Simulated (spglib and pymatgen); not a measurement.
## Sr$_{4}$LiCu(CO$_{5}$)$_{2}$: a form to analyse

This cell was written in a non-standard basis with a shifted origin.

```yaml
crystal:
  lattice:
    - [2.78870, 2.78870, -7.41548]
    - [8.36610, -2.78870, -7.41548]
    - [0.00000, 5.57740, -14.83095]
  atoms:
    - { symbol: C, position: [0.07587, 0.13128, 0.53483] }
    - { symbol: C, position: [0.49607, 0.65788, 0.58803] }
    - { symbol: Cu, position: [0.28597, 0.39458, 0.06143] }
    - { symbol: Li, position: [0.78597, 0.89458, 0.06143] }
    - { symbol: O, position: [0.76692, 0.47175, 0.50331] }
    - { symbol: O, position: [0.47938, 0.75929, 0.50331] }
    - { symbol: O, position: [0.52568, 0.15805, 0.05825] }
    - { symbol: O, position: [0.22994, 0.31741, 0.90709] }
    - { symbol: O, position: [0.10650, 0.63111, 0.53449] }
    - { symbol: O, position: [0.05580, 0.62793, 0.05825] }
    - { symbol: O, position: [0.45590, 0.16123, 0.59473] }
    - { symbol: O, position: [0.23096, 0.74625, 0.76477] }
    - { symbol: O, position: [0.66764, 0.02987, 0.33201] }
    - { symbol: O, position: [0.34098, 0.04291, 0.35809] }
    - { symbol: Sr, position: [0.94556, 0.50805, 0.78837] }
    - { symbol: Sr, position: [0.44556, 0.00805, 0.78837] }
    - { symbol: Sr, position: [0.12638, 0.78111, 0.33449] }
    - { symbol: Sr, position: [0.62638, 0.28111, 0.33449] }
```

Question: What is the symmetry of this crystal? Give space group, standard cell and sites.

Answer: Tetragonal, point group -42m, Pearson symbol tI36; the primitive cell holds 18 atoms. Sites, in one of the equivalent choices of origin:

Space group I-42m (No. 121); a = 5.5774 Å, b = 5.5774 Å, c = 14.8309 Å, α = 90.00°, β = 90.00°, γ = 90.00°

```
atom  site  symmetry       x       y       z
----  ----  --------  ------  ------  ------
Li      2a      -42m  0.0000  0.0000  0.0000
Sr      8h       2..  0.0000  0.5000  0.1135
Cu      2b      -42m  0.0000  0.0000  0.5000
C       4e      2.mm  0.0000  0.0000  0.2367
O       8i       ..m  0.2349  0.2349  0.4984
O       8i       ..m  0.3562  0.3562  0.2209
O       4e      2.mm  0.0000  0.0000  0.1483
```

Coordinates from mp-753353 of the Materials Project (computed, not measured). By spglib and pymatgen, symprec 0.01 Å.
